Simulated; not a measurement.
# Stack of 2H-WSSe under Hf2CO2 MXene, upper layer turned by 180° in a perpendicular field

Wanted: the out-of-plane response of the stack of 2H-WSSe under Hf2CO2 MXene, upper layer turned by 180°. A positive field points along +c.

Program: an electronic-structure code. Level of theory: plane-wave DFT, PBE-D3(BJ), built-in PAW. Results are calculated unless marked as measured.

### 1. Starting point

The cell holds 8 atoms: 1 Se, 1 W, 1 S, 2 O, 2 Hf and 1 C. Cell: a = 3.269 Å, b = 3.269 Å, c = 54.008 Å, α = 90.0°, β = 90.0°, γ = 120.0°. Regions: layer 1: 2H-WSSe, 3 atoms (1 Se, 1 W and 1 S); layer 2: Hf2CO2 MXene, 5 atoms (2 O, 2 Hf and 1 C). Vacuum lies along c.

### 2. Relaxation

The starting cell is a guess, so the in-plane lattice and the atoms are relaxed first, with the slab cut off from its images along the normal.

input.yaml reads:

```yaml
crystal:
  lattice:
    - [3.2695, 0.0, 0.0]
    - [-1.63475, 2.8314700577, 0.0]
    - [0.0, 0.0, 54.0077596016]
  atoms:
    - { symbol: Se, position: [0.3333333333, 0.6666666667, 0.3934619795] }
    - { symbol: W, position: [0.0, 0.0, 0.4288405982] }
    - { symbol: S, position: [0.3333333333, 0.6666666667, 0.460208181] }
    - { symbol: O, position: [0.0, 0.0, 0.5148299617] }
    - { symbol: Hf, position: [0.6666666667, 0.3333333333, 0.5366550037] }
    - { symbol: C, position: [0.3333333333, 0.6666666667, 0.5606839911] }
    - { symbol: Hf, position: [0.0, 0.0, 0.5847129785] }
    - { symbol: O, position: [0.6666666667, 0.3333333333, 0.6065380205] }
  periodic: [true, true, false]
kpoints:
  mp_grid: { grid: [12, 12, 1] }
hamiltonian:
  xc: pbe
  dispersion: d3bj
scf:
  occupations: { method: fermi_dirac, width: 0.05 }
  convergence: { dr2_threshold: 1.0e-09 }
relax:
  f_tol: 0.004
  max_steps: 90
  cell: {}
output:
  write_potential: true
  write_density: true
  volumetric_format: npy
```

Command:

```
$ dft run input.yaml --threads 2 --pin off --max-ram 3072MiB --backend cpu --events-out ev --progress --plain --runs-dir out
```

Numbers of over 12 decimals in the logs are rounded to 6 here.

Output:

```text
Warning: relax.cell: scf.convergence.dr2_threshold = 1e-9 eV is looser than the 1.72941666613e-10 eV advised for a relaxation that steers and ends on the stress (1e-10 eV for each atom of the cell: 8, times the square of relax.cell.stress_2d_tol = 0.05 N/m over 21.5 Å (the atoms' height at the walk's start and 5 Å past either face), 2.325e-2 GPa, over a crystal's default 0.05). What an SCF threshold leaves in a stress goes as its square root, and in the free energy as the threshold itself, and one threshold admits the most on a small cell: [figures from the program's tests cut] Set scf.convergence.dr2_threshold to 1.72941666613e-10 eV or tighter. [rest of the remark cut]
Engine: dft, x86_64-unknown-linux-gnu
Pseudopotentials: kind: paw
Pseudopotential: Se, paw, valence charge 16, recommended cutoff 420 eV (normal), Se.paw
Pseudopotential: W, paw, valence charge 14, recommended cutoff 420 eV (normal), W.paw
Pseudopotential: S, paw, valence charge 6, recommended cutoff 420 eV (normal), S.paw
Pseudopotential: O, paw, valence charge 6, recommended cutoff 420 eV (normal), O.paw
Pseudopotential: Hf, paw, valence charge 26, recommended cutoff 420 eV (normal), Hf.paw
Pseudopotential: C, paw, valence charge 4, recommended cutoff 420 eV (normal), C.paw
Functional definition: PBE
  parameter kappa = 0.804
  parameter beta = 0.066725
  exchange = pbe_x(kappa = kappa, mu = beta*pi^2/3)
  correlation = pbe_c(beta = beta)
Crystal: 8 atoms, lattice volume = 499.976 Å³
Basis set: ecut = 420 eV, 9961 PW (Γ), exchange–correlation on 48×48×750 points (8 copies of the dense FFT grid, shifted against one another)
Bands: 63, of which v1, the nominal top of the filled ones, is band 52 counted from 1 (51 counted from 0)
Symmetry: 6 space group operations
Space group: P3m1 (ITA 156), of the structure as read, at distance tolerance 7.9e-5 Å
k-points: 19 of 144 (time reversal used)
Non-local potential: Se, projectors of the file, l = 0: 2, l = 1: 2, l = 2: 3, l = 3: 1
Non-local potential: W, projectors of the file, l = 0: 3, l = 1: 2, l = 2: 2, l = 3: 1
Non-local potential: S, projectors of the file, l = 0: 2, l = 1: 2, l = 2: 2
Non-local potential: O, projectors of the file, l = 0: 2, l = 1: 2, l = 2: 1
Non-local potential: Hf, projectors of the file, l = 0: 3, l = 1: 2, l = 2: 2, l = 3: 3
Non-local potential: C, projectors of the file, l = 0: 2, l = 1: 2, l = 2: 1
PAW form: soft (Blöchl's): semilocal exchange-correlation on the pseudo side does not see the compensation charge
PAW one-centre angular grid: Se, 590 points (default); XC on 64 Gauss nodes
PAW one-centre angular grid: W, 590 points (default); XC on 64 Gauss nodes
PAW one-centre angular grid: S, 110 points (default); XC on 64 Gauss nodes
PAW one-centre angular grid: O, 110 points (default); XC on 64 Gauss nodes
PAW one-centre angular grid: Hf, 590 points (default); XC on 64 Gauss nodes
PAW one-centre angular grid: C, 110 points (default); XC on 64 Gauss nodes
Initial density: superposition of atomic densities (neutral atoms: chi_scale 0, normalization atom), corrected by the library's trained network
Initial wavefunctions: pseudopotential atomic-orbital guess
Functional: x = pbe(κ = 0.804, μ = 0.219515), c = pbe(β = 0.066725)
SCF iter   1: F=—  HF=-49593.696613 eV  |F-HF|=—  |Δ(HF+E_count)|=         —  Δρ=3.73e-3  dr2=1.15e0  ethr=1.77e-3  ⟨swp⟩=13.0  Hψ=7252  notcnv=0  defer=11
preconditioner: auto → Resta (q_TF=auto, 2.100 Å⁻¹)  ε∞=2.5  [insulator: Δε(μ)=0.799 eV  Ē_g=11.412 eV  σ=0.050 eV  W_gap=1.00  n_scr=36 (ndim 8)  ℏωp=13.9 eV  f_vac=0.730  D(μ)=0.00/eV (n_scr^D=0)  ε∞_Penn≈2.5  vacuum switching on, ρ_ref=9.4e-3 e/Å³]
SCF iter   2: F=—  HF=-49594.382650 eV  |F-HF|=—  |Δ(HF+E_count)|=   6.86e-1  Δρ=1.25e-2  dr2=5.17e1  ethr=1.11e-3  ⟨swp⟩=4.7  Hψ=2180  notcnv=0  defer=54  recentre
preconditioner: auto → LDOS  [metal: Δε(μ)=0.038 eV  Ē_g=11.879 eV  σ=0.050 eV  W_gap=0.19  n_scr=36 (ndim 8)  ℏωp=13.9 eV  f_vac=0.731  D(μ)=4.98/eV (n_scr^D=22)  β→1.0]
SCF iter   3: F=—  HF=-49593.671047 eV  |F-HF|=—  |Δ(HF+E_count)|=   7.12e-1  Δρ=2.70e-3  dr2=7.74e-1  ethr=1.11e-3  ⟨swp⟩=4.2  Hψ=2016  notcnv=0  defer=74
SCF iter   4: F=—  HF=-49593.634748 eV  |F-HF|=—  |Δ(HF+E_count)|=   3.63e-2  Δρ=1.68e-3  dr2=3.16e-1  ethr=7.45e-4  ⟨swp⟩=3.0  Hψ=1828  notcnv=0  defer=75
SCF iter   5: F=—  HF=-49593.624077 eV  |F-HF|=—  |Δ(HF+E_count)|=   1.07e-2  Δρ=1.01e-3  dr2=2.48e-1  ethr=3.04e-4  ⟨swp⟩=2.1  Hψ=1468  notcnv=0  defer=82
SCF iter   6: F=—  HF=-49593.608779 eV  |F-HF|=—  |Δ(HF+E_count)|=   1.53e-2  Δρ=6.14e-4  dr2=1.13e-1  ethr=2.38e-4  ⟨swp⟩=2.3  Hψ=1353  notcnv=0  defer=81
SCF iter   7: F=—  HF=-49593.603965 eV  |F-HF|=—  |Δ(HF+E_count)|=   4.81e-3  Δρ=3.89e-4  dr2=3.50e-2  ethr=1.09e-4  ⟨swp⟩=1.9  Hψ=1461  notcnv=0  defer=77
SCF iter   8: F=—  HF=-49593.602620 eV  |F-HF|=—  |Δ(HF+E_count)|=   1.34e-3  Δρ=3.07e-4  dr2=5.31e-3  ethr=3.37e-5  ⟨swp⟩=1.9  Hψ=1359  notcnv=0  defer=77
SCF iter   9: F=—  HF=-49593.602708 eV  |F-HF|=—  |Δ(HF+E_count)|=   8.73e-5  Δρ=1.75e-4  dr2=2.79e-3  ethr=5.11e-6  ⟨swp⟩=2.1  Hψ=1558  notcnv=0  defer=77
SCF iter  10: F=—  HF=-49593.602610 eV  |F-HF|=—  |Δ(HF+E_count)|=   9.76e-5  Δρ=8.02e-5  dr2=1.41e-3  ethr=2.69e-6  ⟨swp⟩=1.7  Hψ=1180  notcnv=0  defer=77
SCF iter  11: F=—  HF=-49593.602566 eV  |F-HF|=—  |Δ(HF+E_count)|=   4.40e-5  Δρ=3.85e-5  dr2=3.40e-5  ethr=1.35e-6  ⟨swp⟩=1.8  Hψ=1287  notcnv=0  defer=77
SCF iter  12: F=—  HF=-49593.602534 eV  |F-HF|=—  |Δ(HF+E_count)|=   3.26e-5  Δρ=2.24e-5  dr2=5.07e-5  ethr=3.27e-8  ⟨swp⟩=3.1  Hψ=2250  notcnv=0  defer=77
SCF iter  13: F=—  HF=-49593.602533 eV  |F-HF|=—  |Δ(HF+E_count)|=   2.48e-7  Δρ=5.49e-6  dr2=3.37e-6  ethr=3.27e-8  ⟨swp⟩=1.8  Hψ=1248  notcnv=0  defer=77
SCF iter  14: F=—  HF=-49593.602216 eV  |F-HF|=—  |Δ(HF+E_count)|=   3.17e-4  Δρ=2.69e-6  dr2=2.83e-7  ethr=3.24e-9  ⟨swp⟩=2.8  Hψ=1879  notcnv=0  defer=77
SCF iter  15: F=—  HF=-49593.602216 eV  |F-HF|=—  |Δ(HF+E_count)|=   1.27e-8  Δρ=1.23e-6  dr2=2.18e-8  ethr=2.72e-10  ⟨swp⟩=3.1  Hψ=2105  notcnv=0  defer=77
SCF iter  16: F=—  HF=-49593.602216 eV  |F-HF|=—  |Δ(HF+E_count)|=   1.74e-8  Δρ=5.47e-7  dr2=2.27e-9  ethr=2.10e-11  ⟨swp⟩=3.1  Hψ=2375  notcnv=0  defer=77
SCF iter  17: F=-49593.602216 eV  HF=-49593.602216 eV  |F-HF|=1.85e-9  |Δ(HF+E_count)|=   1.02e-8  Δρ=2.11e-7  dr2=2.39e-10  ethr=1.00e-12  ⟨swp⟩=13.4  Hψ=11556  notcnv=0
SCF 1 converged in 17 iterations: F = -49593.602216 eV  dr2 = 2.39e-10
  greatest PAW one-centre occupation: 1.000 electrons in one spin orbital (limit 2), on the Se atom at site 0 (counted from 0), in its partial waves of l = 2
[...]
relax step   5: F+E_penalty+E_count = -49595.07335366 eV  Δ(F+E_penalty+E_count) = -1.914e-3 eV  max|allowed force component| = 5.856e-2 eV/Å  Δτ_max = 0.0105 Å  P = -0.084 N/m  Ω = 493.634 Å³  energy of the carried Pulay correction = +2.878e-3 eV  fix = [c, alpha, beta]  reactions: c -0.000 N/m  (10 SCF iters, accepted)
relax step   6: F+E_penalty+E_count = -49595.07352322 eV  Δ(F+E_penalty+E_count) = -1.696e-4 eV  max|allowed force component| = 5.917e-3 eV/Å  Δτ_max = 0.0017 Å  P = -0.022 N/m  Ω = 493.460 Å³  energy of the carried Pulay correction = +2.958e-3 eV  fix = [c, alpha, beta]  reactions: c -0.000 N/m  (9 SCF iters, accepted)
relax step   7: F+E_penalty+E_count = -49595.07353475 eV  Δ(F+E_penalty+E_count) = -1.153e-5 eV  max|allowed force component| = 6.166e-3 eV/Å  Δτ_max = 0.0005 Å  P = +0.019 N/m  Ω = 493.433 Å³  energy of the carried Pulay correction = +2.970e-3 eV  fix = [c, alpha, beta]  (7 SCF iters, rejected (line search))
relax step   8: F+E_penalty+E_count = -49595.07353466 eV  Δ(F+E_penalty+E_count) = -1.144e-5 eV  max|allowed force component| = 1.741e-4 eV/Å  Δτ_max = 0.0001 Å  P = +0.001 N/m  Ω = 493.437 Å³  energy of the carried Pulay correction = +2.968e-3 eV  fix = [c, alpha, beta]  reactions: c +0.000 N/m  (7 SCF iters, accepted)
relax step   9: F+E_penalty+E_count = -49595.07083010 eV  Δ(F+E_penalty+E_count) = +2.705e-3 eV  max|allowed force component| = 6.089e-4 eV/Å  Δτ_max = 0.0000 Å  P = -0.059 N/m  Ω = 493.437 Å³  fix = [c, alpha, beta]  reactions: c -0.000 N/m  stress off target by 5.94e-2 N/m on what of the cell is left free  SCF on the basis re-selected at this cell (its energy is not comparable with the rows above)  (6 SCF iters)
relax step  10: F+E_penalty+E_count = -49595.07088277 eV  Δ(F+E_penalty+E_count) = -5.267e-5 eV  max|allowed force component| = 1.313e-4 eV/Å  Δτ_max = 0.0003 Å  P = -0.001 N/m  Ω = 493.329 Å³  energy of the carried Pulay correction = +4.891e-5 eV  fix = [c, alpha, beta]  reactions: c -0.000 N/m  (6 SCF iters, accepted)
iter 1 solved again at ethr=1.92e-7 eV; its pass at ethr=3.10e-3 eV (dr2=2.00e-4 eV) is discarded
SCF iter   1: F=—  HF=-49595.071259 eV  |F-HF|=—  |Δ(HF+E_count)|=         —  Δρ=1.58e-6  dr2=1.01e-8  ethr=1.92e-7  ⟨swp⟩=7.0  Hψ=13459  notcnv=0
eigensolver tolerance schedule: the retry pair's looser diagonalisation over-reported the residual by 19706.02 of it (diagonalisation noise at an unbounded share of the residual, at the tolerance the schedule requests for it); recorded, not acted on — ethr = c·dr2/N_el stays at c = 1.0e-1
SCF iter   2: F=—  HF=-49595.070832 eV  |F-HF|=—  |Δ(HF+E_count)|=   4.27e-4  Δρ=9.63e-7  dr2=1.06e-8  ethr=9.75e-12  ⟨swp⟩=7.7  Hψ=6495  notcnv=0
SCF iter   3: F=—  HF=-49595.070832 eV  |F-HF|=—  |Δ(HF+E_count)|=   1.59e-9  Δρ=6.30e-7  dr2=1.81e-9  ethr=9.75e-12  ⟨swp⟩=2.7  Hψ=1542  notcnv=0
SCF iter   4: F=—  HF=-49595.070832 eV  |F-HF|=—  |Δ(HF+E_count)|=  4.29e-10  Δρ=4.03e-7  dr2=1.26e-9  ethr=1.00e-12  ⟨swp⟩=22.6  Hψ=12818  notcnv=0
SCF iter   5: F=-49595.070832 eV  HF=-49595.070832 eV  |F-HF|=1.46e-9  |Δ(HF+E_count)|=  9.46e-11  Δρ=2.01e-7  dr2=6.08e-10  ethr=1.00e-12  ⟨swp⟩=11.5  Hψ=8742  notcnv=0
SCF 11 converged in 5 iterations: F = -49595.070832 eV  dr2 = 6.08e-10
relax step  11: F+E_penalty+E_count = -49595.07083175 eV  Δ(F+E_penalty+E_count) = +5.102e-5 eV  max|allowed force component| = 1.258e-4 eV/Å  Δτ_max = 0.0000 Å  P = -0.002 N/m  Ω = 493.329 Å³  fix = [c, alpha, beta]  reactions: c -0.000 N/m  stress off target by 1.65e-3 N/m on what of the cell is left free  SCF on the basis re-selected at this cell (its energy is not comparable with the rows above)  (5 SCF iters)
basis re-selected at this cell: Δ(F+E_penalty+E_count) = +5.102e-5 eV, ΔP = -0.001 N/m vs the last step (what re-selecting the basis moved, of the pressure what is left beyond the Pulay correction that the steps carried, after the strain that the cell walked since its last selection, with what the two solves' SCF thresholds leave and, on support functions, any second-order correction that the steps lacked; it is no m [...]
WARN: The output density's exchange-correlation potential varies sharply where the density is thin. Do not read a vacuum level from v_tot or v_xc, or from such a field of the output density. On a cell that repeats whose density bears no net charge and no dipole along the vacuum's axis use v_es (v_loc + v_h of the components); under efield.dipole_correction with no amplitude use v_es + v_field, which holds any externa [...]
SCF converged after 5 iterations
Free energy (F): -49595.070832 eV
Harris-Foulkes:  -49595.070832 eV  (|F-HF|=1.46e-9)
Internal energy: -49595.070828 eV  (E = F + TS)
E sigma→0 (E₀):  -49595.070830 eV
Entropy (-TS):   -0.000004 eV (-0.000 meV/atom)
Fermi energy:    -4.609380 eV
--- Per-component energies (eV) ---
  E_band       = -2582.719599
  E_kinetic    = 1961.016926
  E_local      = -1009528.229231  (includes V_loc(G=0)·N_el)
  E_nonlocal   = -2930.169335
  E_hartree    = 503132.116811
  E_xc         = -1265.710289
  E_vxc        = -1207.044507  (∫ρ·V_xc dr)
  E_paw        = -25344.619366  (= ΣΔE_a)
  E_vpaw       = 2857.465085  (= ΣTr[D̂ρ^β])
  E_aug_tail   = 0.004238  (compensation charges beyond the density's cutoff)
  E_ewald      = 484382.728986
  E_disp       = -2.209567  (pairwise vdW)
  E_smearing   = -0.000004  (= −TS)
  E_closure    = 0.000000  (closes the sum)
  Σ components = -49595.070832   (vs F -49595.070832, Δ=0.00e0)
--- Forces (eV/Å), atoms counted from 1 ---
  atom   1  Se     0.00000000    -0.00000000    -0.00006053
  atom   2  W     -0.00000000     0.00000000    -0.00001063
  atom   3  S      0.00000000    -0.00000000    -0.00002718
  atom   4  O      0.00000000    -0.00000000     0.00002571
  atom   5  Hf     0.00000000    -0.00000000     0.00012517
  atom   6  C     -0.00000000     0.00000000    -0.00005398
  atom   7  Hf    -0.00000000     0.00000000     0.00005442
  atom   8  O     -0.00000000     0.00000000    -0.00005807
  max |Σ_I F_I| component: 5.09e-6 eV/Å
--- 2D stress c σ (N/m, compression-positive) ---
       -0.001653       0.000000      -0.000000
        0.000000      -0.001653      -0.000000
       -0.000000      -0.000000      -0.000000
  P = ½ c Tr σ = -0.0017 N/m
--- Band table (eV; the first three rows and the last of 19) ---
  k-point 0: bands = [... 48 lower, -6.4601, -5.3071, -5.0593, -5.0593, -2.7810, -2.7810, -2.4910, -2.4910, ... 7 higher]
  k-point 1: bands = [... 48 lower, -6.3162, -5.6716, -5.3683, -5.3159, -2.8612, -2.6687, -2.5743, -2.4639, ... 7 higher]
  k-point 2: bands = [... 48 lower, -6.7201, -6.1195, -5.7691, -5.6918, -3.2644, -3.1723, -2.6677, -2.6085, ... 7 higher]
  k-point 18: bands = [... 48 lower, -7.5778, -7.5464, -7.5324, -5.4136, -3.7104, -2.4497, -2.3845, -1.6360, ... 7 higher]
  the weakly bound empty levels are not read free of the cell's end (no_gap_told)
--- Relaxed structure (9 steps of the walk, 8 accepted, 2 SCFs on fresh bases) ---
  F+E_penalty+E_count = -49595.07083175 eV   max|allowed force component| = 1.258e-4 eV/Å   (the final SCF, on the basis selected at the relaxed cell)
  cell:  # Å, volume = 493.3293 Å³
    - [3.247694, 0.0, 0]
    - [-1.623847, 2.812585, 0]
    - [0, 0, 54.0077596016]
  atoms:
    - { symbol: Se, position: [0.333333, 0.666667, 0.402456] }
    - { symbol: W, position: [-7.411191104741741e-18, -3.238150488543893e-17, 0.434079] }
    - { symbol: S, position: [0.333333, 0.666667, 0.462401] }
    - { symbol: O, position: [-1.919433940168263e-17, -3.238150488543893e-17, 0.514504] }
    - { symbol: Hf, position: [0.666667, 0.333333, 0.531877] }
    - { symbol: C, position: [0.333333, 0.666667, 0.557374] }
    - { symbol: Hf, position: [-2.240992294930589e-17, -3.238150488543892e-17, 0.582868] }
    - { symbol: O, position: [0.666667, 0.333333, 0.600371] }
```

The job ended after 15 min (2 threads of AMD EPYC (Zen 3), shared host; peak memory 1.1 GiB).

Step by step:

```
step  energy less that of the first step (eV)  largest force component (eV/Å)  volume (Å³)
   1                                   0.0000                          4.5114       499.98
   2                                  -1.3411                          1.4029       494.52
   3                                  -1.3985                          0.3268       503.83
   4                                  -1.4692                          0.2086       494.11
   5                                  -1.4711                          0.0586       493.63
   6                                  -1.4713                          0.0059       493.46
   7                                  -1.4713                          0.0062       493.43
   8                                  -1.4713                          0.0002       493.44
  9*                                  -1.4686                          0.0006       493.44
  10                                  -1.4687                          0.0001       493.33
 11*                                  -1.4686                          0.0001       493.33
```

Relaxation steps marked * repeat the geometry before them on a plane-wave basis chosen anew for their cell, so energy and pressure can jump there. Relaxation step 7 was tried and not accepted.

The run keeps the 6 symmetry operations that it works with, so distortions that break them were not tested.

| cell as run | before | after | change |
| --- | --- | --- | --- |
| a (Å) | 3.269 | 3.248 | -0.7 % |
| b (Å) | 3.269 | 3.248 | -0.7 % |

The atoms that moved most (Å, along periodic axes as changes of fractional coordinates times the final cell, across vacuum about the mean position):

```csv
atom,dx,dy,dz,length
Se1,0.000,0.000,0.486,0.486
O8,0.000,0.000,-0.333,0.333
W2,0.000,0.000,0.283,0.283
Hf5,0.000,0.000,-0.258,0.258
C6,0.000,0.000,-0.179,0.179
S3,0.000,0.000,0.118,0.118
Hf7,0.000,0.000,-0.100,0.100
O4,0.000,0.000,-0.018,0.018
```

The lattice constant a goes from 3.269 to 3.248 Å.

(Part 1 of 2 ends here.)

[Logs are printed without paths, hosts, clocks, repeated set-up lines and the standing remarks that a program may print on its own settings, such as how far it seeks lower states.]

[Hosts, paths, dates, database ids (printed as entryN), source tags and the programs' standing remarks are cut or masked in the printed files.]

[Maps of the electrostatic potential energy from the program leave out the sawtooth potential of an applied field or a dipole correction, so their vacuum need not be flat; planar profiles and work functions include it.]
